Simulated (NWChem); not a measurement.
Molecule: C2H4FNOSi; SMILES O=C=N[SiH2]CF

```xyz
10

O     -0.6913     3.0825    -0.0446
C     -0.1839     2.0320    -0.0065
N      0.3442     0.9581     0.0257
Si     1.0185    -0.6196     0.1399
C     -0.2173    -1.8956    -0.5149
F     -1.3395    -1.9300     0.2840
H      2.2553    -0.6817    -0.6920
H      1.3331    -0.9049     1.5666
H     -0.5142    -1.6573    -1.5523
H      0.2509    -2.8977    -0.5326
```
Atoms are numbered in this order, from 1.

All runs: NWChem. Pople sets run with spherical d functions. All runs use the structure optimised with PBE0/def2-SVP. Total energies compare along this basis series because the functional is fixed.

| level | basis functions | energy (Ha) | highest occupied level (eV) | orbital gap (eV) | dipole (D) |
|---|---|---|---|---|---|
| Hartree-Fock/STO-3G | 38 | -588.3575 | -8.07 | 17.92 | 3.19 |
| Hartree-Fock/3-21G | 66 | -592.5522 | -11.42 | 15.68 | 3.59 |
| Hartree-Fock/6-31G* | 96 | -595.7611 | -11.73 | 15.51 | 3.31 |
| Hartree-Fock/6-31+G* | 120 | -595.7753 | -11.92 | 13.40 | 3.52 |
| Hartree-Fock/6-311G** | 140 | -595.8720 | … | … | … |
| Hartree-Fock/6-311++G** | 168 | -595.8803 | -11.93 | 12.98 | 3.55 |

Some entries are withheld; supply them.


- Hartree-Fock/6-311G**, highest occupied level (eV): -11.82
- Hartree-Fock/6-311G**, orbital gap (eV): 15.09
- Hartree-Fock/6-311G**, dipole (D): 3.39
